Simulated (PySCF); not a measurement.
C$_{2}$H$_{7}$BS (SMILES CBSC), singlet, geometry from GFN2-xTB; PySCF with CAMB3LYP/6-31G, TDA triplets.

The PySCF input:
```python
from pyscf import gto, scf, dft, tdscf

mol = gto.Mole()
mol.atom = '''
    B    -0.313550   -0.259293    1.157412
    H    -1.020687   -0.785876    1.926322
    C     0.925491    0.612258    1.595559
    H     1.857103    0.229136    1.177228
    H     1.047704    0.651817    2.674828
    H     0.837946    1.640385    1.241698
    S    -0.748405   -0.518017   -0.528183
    C     0.507296    0.406446   -1.483612
    H     0.461022    1.458662   -1.222777
    H     0.269221    0.272622   -2.533216
    H     1.493201    0.005765   -1.271895
'''
mol.basis = '6-31g'
mol.charge = 0
mol.spin = 0
mol.verbose = 4
mol.build()

mf = dft.RKS(mol)
mf.xc = 'camb3lyp'
mf.kernel()
td = mf.TDA()
td.nstates = 5
td.singlet = False
td.kernel()
td.analyze()
```

What the program printed (banner, timings and long lists left out):

```
PySCF version 2.14.0

[INPUT] verbose = 4
[INPUT] num. atoms = 11
[INPUT] num. electrons = 40
[INPUT] charge = 0
[INPUT] spin (= nelec alpha-beta = 2S) = 0
[INPUT] symmetry False subgroup None
[INPUT] Mole.unit = angstrom
[INPUT] Symbol           X                Y                Z      unit          X                Y                Z       unit  Magmom
[INPUT]  1 B     -0.313550000000  -0.259293000000   1.157412000000 AA   -0.592523626357  -0.489992756017   2.187191693285 Bohr   0.0
[INPUT]  2 H     -1.020687000000  -0.785876000000   1.926322000000 AA   -1.928818888904  -1.485090407869   3.640221007724 Bohr   0.0
[INPUT]  3 C      0.925491000000   0.612258000000   1.595559000000 AA    1.748924520750   1.156999937574   3.015169525585 Bohr   0.0
[INPUT]  4 H      1.857103000000   0.229136000000   1.177228000000 AA    3.509416055108   0.433004285278   2.224638506169 Bohr   0.0
[INPUT]  5 H      1.047704000000   0.651817000000   2.674828000000 AA    1.979873619611   1.231755613336   5.054692350318 Bohr   0.0
[INPUT]  6 H      0.837946000000   1.640385000000   1.241698000000 AA    1.583488447175   3.099878388845   2.346469149420 Bohr   0.0
[INPUT]  7 S     -0.748405000000  -0.518017000000  -0.528183000000 AA   -1.414280480255  -0.978910257869  -0.998121213651 Bohr   0.0
[INPUT]  8 C      0.507296000000   0.406446000000  -1.483612000000 AA    0.958650504087   0.768071624425  -2.803620355118 Bohr   0.0
[INPUT]  9 H      0.461022000000   1.458662000000  -1.222777000000 AA    0.871205317399   2.756471688310  -2.310713641417 Bohr   0.0
[INPUT] 10 H      0.269221000000   0.272622000000  -2.533216000000 AA    0.508753956982   0.515180915531  -4.787084454366 Bohr   0.0
[INPUT] 11 H      1.493201000000   0.005765000000  -1.271895000000 AA    2.821740938927   0.010894271108  -2.403533209204 Bohr   0.0

nuclear repulsion = 150.145319627538
number of shells = 36
number of NR pGTOs = 140
number of NR cGTOs = 54
basis = 6-31g
ecp = {}

******** <class 'pyscf.dft.rks.RKS'> ********
method = RKS
initial guess = minao
damping factor = 0
level_shift factor = 0
DIIS = <class 'pyscf.scf.diis.CDIIS'>
diis_start_cycle = 1
diis_space = 8
diis_damp = 0
SCF conv_tol = 1e-09
SCF conv_tol_grad = None
SCF max_cycles = 50
direct_scf = True
direct_scf_tol = 1e-13
XC library pyscf.dft.libxc version 7.1.2
    S. Lehtola, C. Steigemann, M. J. T. Oliveira, and M. A. L. Marques,  SoftwareX 7, 1–5 (2018)
XC functionals = camb3lyp
    T. Yanai, D. P. Tew, and N. C. Handy,  Chem. Phys. Lett. 393, 51 (2004)
radial grids:
    Treutler-Ahlrichs [JCP 102, 346 (1995); DOI:10.1063/1.469408] (M4) radial grids

becke partition: Becke, JCP 88, 2547 (1988); DOI:10.1063/1.454033
pruning grids: <function nwchem_prune>
grids dens level: 3
symmetrized grids: False
atomic radii adjust function: <function treutler_atomic_radii_adjust>
small_rho_cutoff = 0
Set gradient conv threshold to 3.16228e-05
Initial guess from minao.
tot grids = 129824
init E= -503.626600808617
  HOMO = -0.314156128401218  LUMO = -0.0466997712379078  gap/eV = 7.27786
cycle= 1 E= -503.331764965539  delta_E= 0.295  |g|= 0.263  |ddm|= 2.83
  HOMO = -0.297451078554557  LUMO = 0.0428277500786862  gap/eV = 9.25946
cycle= 2 E= -503.345960835565  delta_E= -0.0142  |g|= 0.184  |ddm|= 0.61
  HOMO = -0.322051337730157  LUMO = 0.0326389443692214  gap/eV = 9.65161
cycle= 3 E= -503.354994849887  delta_E= -0.00903  |g|= 0.0195  |ddm|= 0.188
  HOMO = -0.324321500406934  LUMO = 0.0310345960502678  gap/eV = 9.66973
cycle= 4 E= -503.35512702766  delta_E= -0.000132  |g|= 0.00561  |ddm|= 0.0448
  HOMO = -0.322801592308687  LUMO = 0.0317012498097926  gap/eV = 9.64651
cycle= 5 E= -503.35513717821  delta_E= -1.02e-05  |g|= 0.00183  |ddm|= 0.011
  HOMO = -0.32316893912533  LUMO = 0.0318017603330918  gap/eV = 9.65924
cycle= 6 E= -503.355138268447  delta_E= -1.09e-06  |g|= 0.000405  |ddm|= 0.00387
  HOMO = -0.323215334738876  LUMO = 0.0316745099218774  gap/eV = 9.65704
cycle= 7 E= -503.355138336026  delta_E= -6.76e-08  |g|= 8.99e-05  |ddm|= 0.000838
  HOMO = -0.323203040753739  LUMO = 0.0316976787692675  gap/eV = 9.65734
cycle= 8 E= -503.355138339951  delta_E= -3.92e-09  |g|= 1.66e-05  |ddm|= 0.000279
  HOMO = -0.323207114426063  LUMO = 0.0316976362883887  gap/eV = 9.65745
cycle= 9 E= -503.355138340111  delta_E= -1.6e-10  |g|= 8.75e-06  |ddm|= 6.42e-05
  HOMO = -0.3232063683986  LUMO = 0.0316974637605081  gap/eV = 9.65743
Extra cycle  E= -503.35513834012  delta_E= -8.98e-12  |g|= 8.66e-06  |ddm|= 2.01e-05
converged SCF energy = -503.35513834012

******** <class 'pyscf.tdscf.rks.TDA'> for <class 'pyscf.dft.rks.RKS'> ********
nstates = 5 triplet
deg_eia_thresh = 1.000e-03
wfnsym = None
conv_tol = 1e-05
eigh lindep = 1e-12
eigh level_shift = 0
eigh max_cycle = 100

Excitation energies (eV)
[5.05710192 5.97275609 6.54587366 6.93338957 7.58602021]

** Triplet excitation energies and oscillator strengths **
Excited State   1:      5.05710 eV    245.17 nm  f=0.0000
      20 -> 21       -0.70287
Excited State   2:      5.97276 eV    207.58 nm  f=0.0000
      17 -> 21        0.13412
      19 -> 21        0.68670
Excited State   3:      6.54587 eV    189.41 nm  f=0.0000
      18 -> 21        0.68715
Excited State   4:      6.93339 eV    178.82 nm  f=0.0000
      20 -> 22        0.66660
      20 -> 23       -0.22509
Excited State   5:      7.58602 eV    163.44 nm  f=0.0000
      17 -> 22       -0.13882
      19 -> 22        0.64760
      19 -> 23       -0.22018

** Transition electric dipole moments (AU) **
state          X           Y           Z        Dip. S.      Osc.
  1         0.0000      0.0000      0.0000      0.0000      0.0000
  2         0.0000      0.0000      0.0000      0.0000      0.0000
  3         0.0000      0.0000      0.0000      0.0000      0.0000
  4         0.0000      0.0000      0.0000      0.0000      0.0000
  5         0.0000      0.0000      0.0000      0.0000      0.0000

** Transition velocity dipole moments (imaginary part, AU) **
state          X           Y           Z        Dip. S.      Osc.
  1        -0.0000     -0.0000     -0.0000      0.0000      0.0000
  2        -0.0000     -0.0000     -0.0000      0.0000      0.0000
  3        -0.0000     -0.0000     -0.0000      0.0000      0.0000
  4        -0.0000     -0.0000     -0.0000      0.0000      0.0000
  5        -0.0000     -0.0000     -0.0000      0.0000      0.0000

** Transition magnetic dipole moments (imaginary part, AU) **
state          X           Y           Z
  1        -0.0000     -0.0000     -0.0000
  2        -0.0000     -0.0000     -0.0000
  3        -0.0000     -0.0000     -0.0000
  4        -0.0000     -0.0000     -0.0000
  5        -0.0000     -0.0000     -0.0000
```
